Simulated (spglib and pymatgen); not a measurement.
Space group C2/m (No. 12); a = 5.1848 Å, b = 8.8280 Å, c = 9.7002 Å, α = γ = 90.00°, β = 100.75°

```tsv
atom	site	symmetry	x	y	z
Li	2d	2/m	0.0000	0.5000	0.5000
Mn	2a	2/m	0.0000	0.0000	0.0000
Mn	4g	2	0.0000	0.3352	0.0000
Al	4h	2	0.5000	0.3332	0.5000
H	4i	m	0.2250	0.0000	0.7069
H	8j	1	0.2556	0.1744	0.2934
O	4i	m	0.1703	0.0000	0.6042
O	4i	m	0.1739	0.5000	0.1088
O	8j	1	0.2822	0.1814	0.3962
O	8j	1	0.2058	0.1683	0.1011
```

### Question
Expand the sites to the full conventional cell.

### Answer
48 atoms, in fractional coordinates:

```csv
atom,x,y,z
Li,0.0000,0.5000,0.5000
Li,0.5000,0.0000,0.5000
Mn,0.0000,0.0000,0.0000
Mn,0.5000,0.5000,0.0000
Mn,0.0000,0.3352,0.0000
Mn,0.0000,0.6648,0.0000
Mn,0.5000,0.1648,0.0000
Mn,0.5000,0.8352,0.0000
Al,0.0000,0.1668,0.5000
Al,0.0000,0.8332,0.5000
Al,0.5000,0.3332,0.5000
Al,0.5000,0.6668,0.5000
H,0.2250,0.0000,0.7069
H,0.2750,0.5000,0.2931
H,0.7250,0.5000,0.7069
H,0.7750,0.0000,0.2931
H,0.2444,0.3256,0.7066
H,0.2444,0.6744,0.7066
H,0.2556,0.1744,0.2934
H,0.2556,0.8256,0.2934
H,0.7444,0.1744,0.7066
H,0.7444,0.8256,0.7066
H,0.7556,0.3256,0.2934
H,0.7556,0.6744,0.2934
O,0.1703,0.0000,0.6042
O,0.3297,0.5000,0.3958
O,0.6703,0.5000,0.6042
O,0.8297,0.0000,0.3958
O,0.1739,0.5000,0.1088
O,0.3261,0.0000,0.8912
O,0.6739,0.0000,0.1088
O,0.8261,0.5000,0.8912
O,0.2178,0.3186,0.6038
O,0.2178,0.6814,0.6038
O,0.2822,0.1814,0.3962
O,0.2822,0.8186,0.3962
O,0.7178,0.1814,0.6038
O,0.7178,0.8186,0.6038
O,0.7822,0.3186,0.3962
O,0.7822,0.6814,0.3962
O,0.2058,0.1683,0.1011
O,0.2058,0.8317,0.1011
O,0.2942,0.3317,0.8989
O,0.2942,0.6683,0.8989
O,0.7058,0.3317,0.1011
O,0.7058,0.6683,0.1011
O,0.7942,0.1683,0.8989
O,0.7942,0.8317,0.8989
```

Structure: Materials Project mp-690617, relaxed with DFT. Analysis: spglib and pymatgen, 0.01 Å.
